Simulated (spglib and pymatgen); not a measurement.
# CeAlCu in P-62m

Space group P-62m (No. 189); a = b = 7.1660 Å, c = 4.1099 Å, α = β = 90.00°, γ = 120.00°

```
atom  site  symmetry       x       y       z
----  ----  --------  ------  ------  ------
Ce      3g       m2m  0.4247  0.4247  0.5000
Al      3f       m2m  0.0000  0.2264  0.0000
Cu      2c      -6..  0.3333  0.6667  0.0000
Cu      1b      -62m  0.0000  0.0000  0.5000
```

All Cu atoms are moved by 0.15 Å along [010], the rest is kept.

Question: Give the symmetry of the changed crystal and its independent sites.

Answer: Orthorhombic, point group mm2 (order 4, from 12), Pearson symbol oS18. Sites in one of the equivalent settings:

Space group Amm2 (No. 38); a = 4.110 Å, b = 12.412 Å, c = 7.166 Å, α = 90.00°, β = 90.00°, γ = 90.00°

| atom | site | symmetry | x | y | z |
|---|---|---|---|---|---|
| Ce | 4e | m.. | 0.5000 | 0.2124 | 0.2124 |
| Ce | 2b | mm2 | 0.5000 | 0.5000 | 0.0753 |
| Al | 4d | m.. | 0.0000 | 0.3868 | 0.3868 |
| Al | 2a | mm2 | 0.0000 | 0.0000 | 0.2264 |
| Cu | 4d | m.. | 0.0000 | 0.3333 | 0.0209 |
| Cu | 2b | mm2 | 0.5000 | 0.5000 | 0.5209 |

Structure: Materials Project mp-1079868, relaxed with DFT. Analysis: spglib and pymatgen, 0.01 Å.
